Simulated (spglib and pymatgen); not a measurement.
Consider the following.

```
Sr3MgIrO6
1.0
    4.83025     2.78875     3.70029
   -4.83025     2.78875     3.70029
    0.00000    -5.57749     3.70029
Sr Mg Ir O
6 2 2 12
Direct
  0.75000   0.38498   0.11502
  0.25000   0.61502   0.88498
  0.11502   0.75000   0.38498
  0.88498   0.25000   0.61502
  0.38498   0.11502   0.75000
  0.61502   0.88498   0.25000
  0.75000   0.75000   0.75000
  0.25000   0.25000   0.25000
  0.50000   0.50000   0.50000
  0.00000   0.00000   0.00000
  0.28758   0.96397   0.09592
  0.71242   0.03603   0.90408
  0.09592   0.28758   0.96397
  0.90408   0.71242   0.03603
  0.96397   0.09592   0.28758
  0.03603   0.90408   0.71242
  0.40408   0.53603   0.21242
  0.59592   0.46397   0.78758
  0.53603   0.21242   0.40408
  0.46397   0.78758   0.59592
  0.21242   0.40408   0.53603
  0.78758   0.59592   0.46397
```

Problem. Reduce this cell to its standard setting and name the space group.

Solution. Trigonal, point group -3m, Pearson symbol hR22; the primitive cell holds 22 atoms. Sites, in one of the equivalent choices of origin:

Space group R-3c, hexagonal axes (No. 167); a = b = 9.6605 Å, c = 11.1009 Å, α = β = 90.00°, γ = 120.00°

| atom | site | symmetry | x | y | z |
|---|---|---|---|---|---|
| Sr | 18e | .2 | 0.3650 | 0.3650 | 0.7500 |
| Mg | 6a | 32 | 0.0000 | 0.0000 | 0.2500 |
| Ir | 6b | -3. | 0.0000 | 0.0000 | 0.0000 |
| O | 36f | 1 | 0.1718 | 0.0199 | 0.1158 |

The structure is the DFT-relaxed one (GGA, GGA+U or r2SCAN) of Materials Project entry mp-9454. By spglib and pymatgen, symprec 0.01 Å.
